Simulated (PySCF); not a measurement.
Gas-phase reaction: 3 H3SiOH + SiO → 2 O2 + 4 SiH3

Method: PySCF energies (xtb for GFN2) plus ideal-gas RRHO corrections (1 bar). † marks an energy on the PBE0/def2-TZVP geometry and frequencies; other levels use their own. Open shells (unrestricted): O2 (multiplicity 3), SiH3 (multiplicity 2); the rest are closed-shell singlets. GFN2 has no spin-polarisation term. B3LYP is the form with VWN-RPA correlation. H3SiOH: computed as isolated molecules; such fragments, hydroxides, amides, oligomers or adducts are transient or little studied in the gas. The harmonic model lacks anharmonicity and excited electronic states, which grow with temperature; levels with a mode under 35 cm⁻¹ are left out. Internal rotation in H3SiOH is treated as a harmonic vibration of one conformer, which makes the entropy rough.

ΔH° and ΔS° at 298 K: B3LYP/def2-TZVP† 1598 kJ, 293 J/K; GFN2-xTB 2297 kJ, 303 J/K; PBE/def2-TZVP† 1533 kJ, 293 J/K.

Question: With the heat capacities included, give log10 K (1 bar) at 600, 1000, 1600, 1800, 2500 K from B3LYP/def2-TZVP†, GFN2-xTB, PBE/def2-TZVP†.

Answer: 
```csv
T (K),B3LYP/def2-TZVP†,GFN2-xTB,PBE/def2-TZVP†
600,-123.7,-184.1,-118.1
1000,-68.2,-104.2,-64.8
1600,-37.1,-59.4,-34.9
1800,-31.3,-51.2,-29.4
2500,-18.6,-32.7,-17.2
```
